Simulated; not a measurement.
# H on K(100): change of the work function, part 3 of 5

Wanted: Δφ(θ) for H/K(100), starting from the hollow site.

Plane-wave DFT, LDA, built-in PAW (the session's first sound run).

So far, work function, upper face (eV): step 2 (the clean slab) 2.37; step 3 (46 atoms, coverage 0.111 ML, cell 3x3) 2.32.

### 4. Adsorbate added, k-mesh 3×3×1, coverage 0.25 ML

System of this step: K20H (H/K(100)). The cell holds 21 atoms: 20 K and 1 H. Cell: a = 10.460 Å, b = 10.460 Å, c = 28.219 Å, α = 90.0°, β = 90.0°, γ = 90.0°. Vacuum lies along c.

Another coverage, to see how the dipoles act on each other as their distance changes.

Contents of input.yaml:

```yaml
crystal:
  lattice:
    - [10.46, 0.0, 0.0]
    - [0.0, 10.46, 0.0]
    - [0.0, 0.0, 28.2185753508]
  atoms:
    - { symbol: K, position: [0.0, 0.0, 0.318938851] }
    - { symbol: K, position: [0.25, 0.25, 0.4116083061] }
    - { symbol: K, position: [0.0, 0.0, 0.4945565594] }
    - { symbol: K, position: [0.25, 0.25, 0.5787788438] }
    - { symbol: K, position: [0.0, 0.0, 0.6633423239] }
    - { symbol: K, position: [0.0, 0.5, 0.318938851] }
    - { symbol: K, position: [0.25, 0.75, 0.4116083061] }
    - { symbol: K, position: [0.0, 0.5, 0.4945565594] }
    - { symbol: K, position: [0.25, 0.75, 0.5787788438] }
    - { symbol: K, position: [0.0, 0.5, 0.6633423239] }
    - { symbol: K, position: [0.5, 0.0, 0.318938851] }
    - { symbol: K, position: [0.75, 0.25, 0.4116083061] }
    - { symbol: K, position: [0.5, 0.0, 0.4945565594] }
    - { symbol: K, position: [0.75, 0.25, 0.5787788438] }
    - { symbol: K, position: [0.5, 0.0, 0.6633423239] }
    - { symbol: K, position: [0.5, 0.5, 0.318938851] }
    - { symbol: K, position: [0.75, 0.75, 0.4116083061] }
    - { symbol: K, position: [0.5, 0.5, 0.4945565594] }
    - { symbol: K, position: [0.75, 0.75, 0.5787788438] }
    - { symbol: K, position: [0.5, 0.5, 0.6633423239] }
    - { symbol: H, position: [0.25, 0.25, 0.681061149] }
kpoints:
  mp_grid: { grid: [3, 3, 1] }
hamiltonian:
  xc: lda
scf:
  occupations: { method: fermi_dirac, width: 0.1 }
  convergence: { dr2_threshold: 1.0e-08 }
efield:
  axis: 3
  dipole_correction: true
  ramp_position: 0.97
  ramp_width: 0.06
relax:
  f_tol: 0.02
  max_steps: 60
  constraints: [{ sites: [0, 1, 5, 6, 10, 11, 15, 16] }]
output:
  bader: true
  dos: { projected: true, e_range: [-8, 4] }
  write_potential: true
  write_density: true
  volumetric_format: npy
  elf: true
```

Run with:

```
> dft run input.yaml --threads 4 --pin off --max-ram 12288MiB --backend cpu --events-out ev --progress --plain --runs-dir out
```

Numbers of over 12 decimals in the logs are rounded to 6 here.

Log:

```text
[...]
Crystal: 21 atoms, lattice volume = 3087.439 Å³
Basis set: ecut = 420 eV, 60427 PW (Γ)
Bands: 112, of which v1, the nominal top of the filled ones, is band 91 counted from 1 (90 counted from 0)
Symmetry: 8 space group operations
[...]
k-points: 3 of 9
[...]
SCF iter   1: F=—  HF=-29938.352380 eV  |F-HF|=—  |Δ(HF+E_count)|=         —  Δρ=2.74e-3  dr2=5.94e-1  ethr=1.77e-3  p=-0.146 e·Å  D=-8.56e-3 V/Å  ΔV_dip=0.24 eV  dr2_dipole=8.01e-2  V_vac-E_F(+/−)=2.72/2.48 eV  ⟨swp⟩=16.3  Hψ=1887  notcnv=0
[...]
SCF iter   9: F=-29938.278664 eV  HF=-29938.278664 eV  |F-HF|=6.11e-10  |Δ(HF+E_count)|=   1.03e-8  Δρ=2.24e-7  dr2=3.49e-9  ethr=5.52e-12  p=-0.042 e·Å  D=-2.46e-3 V/Å  ΔV_dip=0.07 eV  dr2_dipole=2.57e-12  V_vac-E_F(+/−)=2.44/2.37 eV  ⟨swp⟩=12.7  Hψ=2168  notcnv=0
SCF 1 converged in 9 iterations: F = -29938.278664 eV  dr2 = 3.49e-9
[...]
relax step   1: F+E_penalty+E_count = -29938.27866435 eV  Δ(F+E_penalty+E_count) = +0.000e0 eV  max|allowed force component| = 3.694e-1 eV/Å  Δτ_max = 0.0000 Å  (9 SCF iters, accepted)
[...]
SCF iter   8: F=-29938.365310 eV  HF=-29938.365310 eV  |F-HF|=1.09e-9  |Δ(HF+E_count)|=   3.83e-9  Δρ=2.17e-7  dr2=2.44e-9  ethr=5.52e-12  p=-0.012 e·Å  D=-6.77e-4 V/Å  ΔV_dip=0.02 eV  dr2_dipole=1.45e-11  V_vac-E_F(+/−)=2.39/2.37 eV  ⟨swp⟩=11.3  Hψ=2096  notcnv=0
SCF 2 converged in 8 iterations: F = -29938.365310 eV  dr2 = 2.44e-9
[...]
relax step   2: F+E_penalty+E_count = -29938.36531032 eV  Δ(F+E_penalty+E_count) = -8.665e-2 eV  max|allowed force component| = 2.885e-1 eV/Å  Δτ_max = 0.1332 Å  (8 SCF iters, accepted)
SCF iter   1: F=—  HF=-29938.533538 eV  |F-HF|=—  |Δ(HF+E_count)|=         —  Δρ=1.03e-3  dr2=7.01e-2  ethr=5.10e-4  p=-0.012 e·Å  D=-6.77e-4 V/Å  ΔV_dip=0.02 eV  dr2_dipole=8.52e-3  V_vac-E_F(+/−)=2.38/2.36 eV  ⟨swp⟩=4.7  Hψ=982  notcnv=0
[...]
SCF iter   9: F=-29938.516705 eV  HF=-29938.516705 eV  |F-HF|=6.18e-11  |Δ(HF+E_count)|=   1.15e-9  Δρ=8.97e-8  dr2=7.16e-10  ethr=5.52e-12  p=0.032 e·Å  D=1.90e-3 V/Å  ΔV_dip=-0.05 eV  dr2_dipole=9.06e-11  V_vac-E_F(+/−)=2.31/2.37 eV  ⟨swp⟩=9.0  Hψ=1823  notcnv=0
SCF 3 converged in 9 iterations: F = -29938.516705 eV  dr2 = 7.16e-10
[...]
relax step   3: F+E_penalty+E_count = -29938.51670521 eV  Δ(F+E_penalty+E_count) = -1.514e-1 eV  max|allowed force component| = 1.067e-1 eV/Å  Δτ_max = 0.1946 Å  (9 SCF iters, accepted)
[...]
relax step   4: F+E_penalty+E_count = -29938.63315565 eV  Δ(F+E_penalty+E_count) = -1.165e-1 eV  max|allowed force component| = 8.995e-2 eV/Å  Δτ_max = 0.1952 Å  (8 SCF iters, accepted)
[...]
relax step   5: F+E_penalty+E_count = -29938.72569742 eV  Δ(F+E_penalty+E_count) = -9.254e-2 eV  max|allowed force component| = 5.428e-2 eV/Å  Δτ_max = 0.1950 Å  (8 SCF iters, accepted)
[...]
relax step   6: F+E_penalty+E_count = -29938.76861429 eV  Δ(F+E_penalty+E_count) = -4.292e-2 eV  max|allowed force component| = 3.729e-2 eV/Å  Δτ_max = 0.1926 Å  (8 SCF iters, accepted)
[...]
relax step   7: F+E_penalty+E_count = -29938.76865457 eV  Δ(F+E_penalty+E_count) = -4.028e-5 eV  max|allowed force component| = 8.539e-2 eV/Å  Δτ_max = 0.2000 Å  (9 SCF iters, accepted)
[...]
relax step   8: F+E_penalty+E_count = -29938.77530362 eV  Δ(F+E_penalty+E_count) = -6.649e-3 eV  max|allowed force component| = 3.586e-2 eV/Å  Δτ_max = 0.0980 Å  (8 SCF iters, accepted)
SCF iter   1: F=—  HF=-29938.775362 eV  |F-HF|=—  |Δ(HF+E_count)|=         —  Δρ=1.24e-4  dr2=1.04e-3  ethr=1.89e-6  p=0.062 e·Å  D=3.61e-3 V/Å  ΔV_dip=-0.10 eV  dr2_dipole=1.39e-4  V_vac-E_F(+/−)=2.27/2.37 eV  ⟨swp⟩=3.0  Hψ=770  notcnv=0
[...]
SCF iter   7: F=-29938.775996 eV  HF=-29938.775996 eV  |F-HF|=1.12e-9  |Δ(HF+E_count)|=   2.52e-9  Δρ=1.83e-7  dr2=1.77e-9  ethr=5.52e-12  p=0.063 e·Å  D=3.69e-3 V/Å  ΔV_dip=-0.10 eV  dr2_dipole=2.60e-10  V_vac-E_F(+/−)=2.27/2.37 eV  ⟨swp⟩=10.0  Hψ=1840  notcnv=0
SCF 9 converged in 7 iterations: F = -29938.775996 eV  dr2 = 1.77e-9
relax step   9: F+E_penalty+E_count = -29938.77599600 eV  Δ(F+E_penalty+E_count) = -6.924e-4 eV  max|allowed force component| = 1.271e-3 eV/Å  Δτ_max = 0.0202 Å  (7 SCF iters, accepted)
[...]
SCF converged after 7 iterations
Free energy (F): -29938.775996 eV
[...]
Internal energy: -29938.225619 eV  (E = F + TS)
E sigma→0 (E₀):  -29938.500808 eV
Entropy (-TS):   -0.550377 eV (-26.208 meV/atom)
Fermi energy:    -0.413704 eV
Dipole field:    D = 0.003695 V/Å  (p = 0.063044 e·Å, saw-weighted, corrected)
Work function:   Φ+ = 2.2650 eV   Φ− = 2.3693 eV
[...]
--- Forces (eV/Å), atoms counted from 1 ---
  atom   1  K     -0.00197316    -0.00197316     0.05423889
  atom   2  K      0.00000000     0.00000000    -0.06623368
  atom   3  K      0.00012499     0.00012499    -0.00066619
  atom   4  K     -0.00000000     0.00000000    -0.00127104
  atom   5  K      0.00024461     0.00024461     0.00045862
  atom   6  K     -0.00197316     0.00197316     0.05423889
  atom   7  K      0.00000000     0.00000000    -0.03743855
  atom   8  K      0.00012499    -0.00012499    -0.00066619
  atom   9  K     -0.00000000     0.00000000    -0.00114840
  atom  10  K      0.00024461    -0.00024461     0.00045862
  atom  11  K      0.00197316    -0.00197316     0.05423889
  atom  12  K      0.00000000     0.00000000    -0.03743855
  atom  13  K     -0.00012499     0.00012499    -0.00066619
  atom  14  K      0.00000000     0.00000000    -0.00114840
  atom  15  K     -0.00024461     0.00024461     0.00045862
  atom  16  K      0.00197316     0.00197316     0.05423889
  atom  17  K      0.00000000     0.00000000    -0.07210111
  atom  18  K     -0.00012499    -0.00012499    -0.00066619
  atom  19  K     -0.00000000     0.00000000     0.00010186
  atom  20  K     -0.00024461    -0.00024461     0.00045862
  atom  21  H      0.00000000     0.00000000     0.00059946
  max |Σ_I F_I| component: 4.69e-5 eV/Å
--- Band table (eV) ---
  k-point 0: bands = [... 87 lower, -0.9214, -0.5770, -0.5770, -0.5077, -0.3451, -0.1930, 0.0048, 0.0048, ... 17 higher]
  k-point 1: bands = [... 87 lower, -0.8116, -0.5035, -0.4935, -0.4117, -0.4000, -0.2304, -0.0845, -0.0420, ... 17 higher]
  k-point 2: bands = [... 87 lower, -0.9842, -0.7548, -0.5587, -0.3807, -0.2358, 0.0468, 0.0566, 0.0808, ... 17 higher]
--- Relaxed structure (9 steps of the walk, 9 accepted, 0 SCFs on fresh bases) ---
  F+E_penalty+E_count = -29938.77599600 eV   max|allowed force component| = 1.271e-3 eV/Å
  atoms:
    - { symbol: K, position: [0.0, 0.0, 0.318938851] }
    - { symbol: K, position: [0.25, 0.25, 0.4116083061] }
    - { symbol: K, position: [-0.010435, -0.010435, 0.496592] }
    - { symbol: K, position: [0.25, 0.25, 0.563990] }
    - { symbol: K, position: [0.054662, 0.054662, 0.661053] }
    - { symbol: K, position: [0.0, 0.5, 0.318938851] }
    - { symbol: K, position: [0.25, 0.75, 0.4116083061] }
    - { symbol: K, position: [-0.010435, 0.510435, 0.496592] }
    - { symbol: K, position: [0.25, 0.75, 0.581527] }
    - { symbol: K, position: [0.054662, 0.445338, 0.661053] }
    - { symbol: K, position: [0.5, 0.0, 0.318938851] }
    - { symbol: K, position: [0.75, 0.25, 0.4116083061] }
    - { symbol: K, position: [0.510435, -0.010435, 0.496592] }
    - { symbol: K, position: [0.75, 0.25, 0.581527] }
    - { symbol: K, position: [0.445338, 0.054662, 0.661053] }
    - { symbol: K, position: [0.5, 0.5, 0.318938851] }
    - { symbol: K, position: [0.75, 0.75, 0.4116083061] }
    - { symbol: K, position: [0.510435, 0.510435, 0.496592] }
    - { symbol: K, position: [0.75, 0.75, 0.598266] }
    - { symbol: K, position: [0.445338, 0.445338, 0.661053] }
    - { symbol: H, position: [0.25, 0.25, 0.659098] }
--- Bader charges: 21 sites ---
  site symbol  charge [e]  shift [e]
     0      K     -0.0531     0.0000
     1      K      0.0858     0.0000
     2      K      0.0372     0.0000
     3      K      0.1988     0.0000
     4      K      0.1160     0.0000
     5      K     -0.0531     0.0000
     6      K      0.0039     0.0000
     7      K      0.0372     0.0000
     8      K     -0.0298     0.0000
     9      K      0.1160     0.0000
    10      K     -0.0531     0.0000
    11      K      0.0039     0.0000
    12      K      0.0372     0.0000
    13      K     -0.0298     0.0000
    14      K      0.1160     0.0000
    15      K     -0.0531     0.0000
    16      K      0.0139     0.0000
    17      K      0.0372     0.0000
    18      K      0.1730     0.0000
    19      K      0.1160     0.0000
    20      H     -0.8201     0.0000
  estimated error of the sums over rays = 4.8e-4 e
```

Wall time 4.6 min (4 threads of Arm Neoverse V1, shared host); peak memory 4.5 GiB.

Step by step:

| step | energy less that of the first step (eV) | largest force component (eV/Å) |
| --- | --- | --- |
| 1 | 0.0000 | 0.3694 |
| 2 | -0.0866 | 0.2885 |
| 3 | -0.2380 | 0.1067 |
| 4 | -0.3545 | 0.0899 |
| 5 | -0.4470 | 0.0543 |
| 6 | -0.4899 | 0.0373 |
| 7 | -0.4900 | 0.0854 |
| 8 | -0.4966 | 0.0359 |
| 9 | -0.4973 | 0.0013 |

Forces are held to the 8 operations that the run works with; a distortion that breaks them can't arise in this run.

The atoms that moved most (Å):

| atom | dx | dy | dz | length |
| --- | --- | --- | --- | --- |
| K5 | 0.572 | 0.572 | -0.065 | 0.811 |
| K10 | 0.572 | -0.572 | -0.065 | 0.811 |
| K15 | -0.572 | 0.572 | -0.065 | 0.811 |
| K20 | -0.572 | -0.572 | -0.065 | 0.811 |
| H21 | 0.000 | 0.000 | -0.620 | 0.620 |
| K19 | 0.000 | 0.000 | 0.550 | 0.550 |
| K4 | 0.000 | 0.000 | -0.417 | 0.417 |
| K3 | -0.109 | -0.109 | 0.057 | 0.165 |

Final coordinates:

```
K H
1.0
    10.46000    0.00000    0.00000
     0.00000   10.46000    0.00000
     0.00000    0.00000   28.21858
K H
20 1
Direct
  0.00000 0.00000 0.31894
  0.25000 0.25000 0.41161
  0.98957 0.98957 0.49659
  0.25000 0.25000 0.56399
  0.05466 0.05466 0.66105
  0.00000 0.50000 0.31894
  0.25000 0.75000 0.41161
  0.98957 0.51043 0.49659
  0.25000 0.75000 0.58153
  0.05466 0.44534 0.66105
  0.50000 0.00000 0.31894
  0.75000 0.25000 0.41161
  0.51043 0.98957 0.49659
  0.75000 0.25000 0.58153
  0.44534 0.05466 0.66105
  0.50000 0.50000 0.31894
  0.75000 0.75000 0.41161
  0.51043 0.51043 0.49659
  0.75000 0.75000 0.59827
  0.44534 0.44534 0.66105
  0.25000 0.25000 0.65910
```

This step gave:

* energy at zero smearing: -29938.5008 eV
* work function, upper face: 2.265 eV
* work function, lower face: 2.369 eV
* dipole along the normal: 0.06304 e·Å
* step between the vacuum levels: -0.1043 eV

The density of states has structure finer than the step of the table below, so its rows give means over 0.5 eV, whole bins alone (the curve runs from -8 to 1.32 eV). Peaks (eV: height): -0.57: 41.7, 0.03: 62.5, 0.42: 45.1, 0.84: 39.0, 1.02: 47.5, 1.11: 44.5, 1.29: 62.1.

The density of states by energy, zero at the Fermi level; means over each step:

| energy (eV) | density of states (states/eV a cell) |
| --- | --- |
| -3.5 | 0 |
| -3.0 | 2.13 |
| -2.5 | 0 |
| -2.0 | 3.09 |
| -1.5 | 6.35 |
| -1.0 | 6.25 |
| -0.5 | 14.3 |
| 0.0 | 17.2 |
| 0.5 | 20.6 |
| 1.0 | 24.1 |

Projected DOS per atom over height of the atomic layer and energy from the Fermi level. Layers: K4 K4 K4 K K2 K K4H from below.

Ten even steps from '0' (0.00 states/eV) to '9' (1.03 states/eV), each cell a mean:
```
2231232
6757646
7769597
7352246
7787674
3322531
2331431
1331220
0000000
0000000
0003008
0000000
0000000
0000000
0000000
0000000
0000000
0000000
0000000
0000000
0000000
0000000
```
Columns: height of the atomic layer (Å) from 9 to 18.6 (not evenly spaced); rows upwards: energy from the Fermi level (eV) from -7.96 to 1.25.

ELF in the ca plane at fractional y = 0.250, with atoms of K and H within 0.2 Å of it. It is the smooth field of the valence electrons, not physical close to the nuclei.

Ten even steps from '0' (0.00 × 1e-1) to '9' (9.99 × 1e-1), each cell a mean:
```
65433223344445544444554322222222100000000000
54210001234444321111235554444432110000000000
31000100013443200011002466665432210000000000
10135653002442002565310146665432110000000000
00378887301331026888740025554332100000000000
01588688500220038867861014554321100000000000
00488788400331037878861024554322100000000000
00268885201331015788620135655432100000000000
20013331002442101233100256665432110000000000
42100000124444210000013566555432210000000000
55321112344444443222345443333332110000000000
66543333444445555555543211111111100000000000
65543223344555443344321100000000000000000000
54210001234554211011111000000000000000000000
31000100013431000100001233221000000000000000
10135653002310136652005899874200000000000000
00378887301200378886217999998510000000000000
01588688500101587688318999999620000000000000
00588788400101588787218999999620000000000000
00268885101210268875116999997310000000000000
20013331002420013321003566642100000000000000
42100000124542100000001111110000000000000000
65321112344554322222211000000000000000000000
66543333444455554455432100001111000000000000
```
Columns run along c (16.0 Å, from fractional 0.35 to 0.91 of the cell), rows up along a (10.5 Å). Atoms in or near the plane, at fractional coordinates: K at (0.41, 0.25), K at (0.56, 0.25), K at (0.41, 0.75), K at (0.58, 0.75), H at (0.66, 0.25).

Electrostatic potential energy in the ca plane at fractional y = 0.250, with atoms of K and H within 0.2 Å of it. With pseudopotentials it is smooth inside the atoms' cores, unlike the true potential.

Values in eV, 13 rows by 16 columns, each cell a mean:
```
  2   2   2   2   2   2   2   2   1   1   1   2   2   2   2   2
  1  -2  -2   1   2   1  -3  -1   1   2   2   2   2   2   2   2
 -1 -23 -23  -1   2  -2 -27 -18   0   2   2   2   2   2   2   2
 -1 -28 -27  -1   1  -3 -32 -22   0   2   2   2   2   2   2   2
  1  -6  -5   1   2   0  -7  -4   1   2   2   2   2   2   2   2
  2   1   1   2   2   2   1   1   1   1   2   2   2   2   2   2
  2   2   2   2   2   2   2   2   1   0   1   2   2   2   2   2
  2   1   1   2   2   1   0   1   1   1   1   2   2   2   2   2
  0 -11 -10   0   1  -6 -14  -1   2   2   2   2   2   2   2   2
 -1 -30 -29  -2   0 -19 -36  -6  -8  -9   2   2   2   2   2   2
  0 -17 -17   0   1 -10 -22  -2   1   1   2   2   2   2   2   2
  1   0   0   1   2   0  -1   1   1   1   2   2   2   2   2   2
  2   2   2   2   2   2   2   2   1   0   1   1   2   2   2   2
```
Columns run along c (16.0 Å, from fractional 0.35 to 0.91 of the cell; values clipped at the 3rd and 97th percentile), rows up along a (10.5 Å). Atoms in or near the plane, at fractional coordinates: K at (0.41, 0.25), K at (0.56, 0.25), K at (0.41, 0.75), K at (0.58, 0.75), H at (0.66, 0.25).

Valence density in the ca plane at fractional y = 0.250, with atoms of K and H within 0.2 Å of it. It is the smooth field of the valence electrons, not physical close to the nuclei.

Ten steps, logarithmic in the rise over the least value, from '0' (0.0 e/Å³) to '9' (4.2 e/Å³), each cell a mean:
```
00000000000000000000000000000000000000000000
00000000000000000000000000000000000000000000
00011211000000001121110000000000000000000000
00134543100000012455321000000000000000000000
01368886310000125788641000000000000000000000
01479997410000137999852000000000000000000000
01479997410000136999841000000000000000000000
01257775210000124677531000000000000000000000
00123332100000011333211000000000000000000000
00001110000000000111110000000000000000000000
00000000000000000000000000000000000000000000
00000000000000000000000000000000000000000000
00000000000000000000000000000000000000000000
00000000000000000000000010000000000000000000
00011111000000111211001111100000000000000000
00135543110001135543111222210000000000000000
01368886310001368886322344321000000000000000
01479997410012589997423566421000000000000000
01479997410012479997323465321000000000000000
01256764210001257764212333210000000000000000
00123332100000123332111121110000000000000000
00001110000000011110001111000000000000000000
00000000000000000000000000000000000000000000
00000000000000000000000000000000000000000000
```
Columns run along c (16.0 Å, from fractional 0.35 to 0.91 of the cell), rows up along a (10.5 Å). Atoms in or near the plane, at fractional coordinates: K at (0.41, 0.25), K at (0.56, 0.25), K at (0.41, 0.75), K at (0.58, 0.75), H at (0.66, 0.25).

The relaxation took 9 steps and lowered the energy by 0.50 eV; the largest force on the free atoms ends at 0.0013 eV/Å.

By hand: a sheet of dipoles makes a step −p/(ε₀A) in the electron's potential. With e/ε₀ = 180.95 V·Å, p = 0.06304 e·Å and A = 109.41 Å², that is −180.95 × (0.06304) / 109.41 = -0.104 eV, and the two vacuum levels of the run differ by -0.104 eV.

The covered face has 2.27 eV, -0.11 eV against the clean one; the bare back face has moved by +0.01 eV, a measure of how thin the slab is. The added atoms end 0.1 Å under the highest substrate atom on average, so this is no overlayer any more.

[end of part 3 of 5]

[Logs are printed without paths, hosts, clocks, repeated set-up lines and the standing remarks that a program may print on its own settings, such as how far it seeks lower states.]

[Hosts, paths, dates, database ids (printed as entryN), source tags and the programs' standing remarks are cut or masked in the printed files.]

[Maps of the electrostatic potential energy from the program leave out the sawtooth potential of an applied field or a dipole correction, so their vacuum need not be flat; planar profiles and work functions include it.]

[The density of states shown here was stored with 400 of the rows of the run's finer table, so its peaks can read low, often by over a quarter, or be missed, and its means over a window can be off by a tenth or more.]
